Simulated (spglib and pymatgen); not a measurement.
## EuCO3: a form to analyse

Space group Pnma (No. 62); a = 5.944 Å, b = 5.110 Å, c = 8.415 Å, α = β = γ = 90.00°

```csv
atom,site,symmetry,x,y,z
Eu,4c,.m.,0.2561,0.2500,0.0839
C,4c,.m.,0.0864,0.7500,0.2411
O,8d,1,0.0867,0.5309,0.3183
O,4c,.m.,0.0972,0.7500,0.0878
```

Task: Which reflections appear in the electron diffraction pattern down [101]?

Result: one of each Friedel pair, out to 0.85 1/Å (kinematic intensities, thin crystal, no double diffraction; above 0.5 % of the strongest):

```
hkl      g (1/Å)  d (Å)  I (%)
-------  -------  -----  -----
1 1 -1     0.284  3.519     90
1 -1 -1    0.284  3.519     90
020        0.391  2.555    100
2 0 -2     0.412  2.427     41
1 2 -1     0.442  2.261    5.6
1 -2 -1    0.442  2.261    5.6
2 1 -2     0.456  2.193    0.8
2 -1 -2    0.456  2.193    0.8
2 2 -2     0.568  1.760    9.1
2 -2 -2    0.568  1.760    9.1
1 3 -1     0.622  1.607     20
1 -3 -1    0.622  1.607     20
040        0.783  1.277     75
4 0 -4     0.824  1.214    5.2
3 3 -3     0.852  1.173    1.6
3 -3 -3    0.852  1.173    1.6
```

The structure is the DFT-relaxed one (GGA, GGA+U or r2SCAN) of Materials Project entry mp-554518. Analysis: spglib and pymatgen, 0.01 Å.
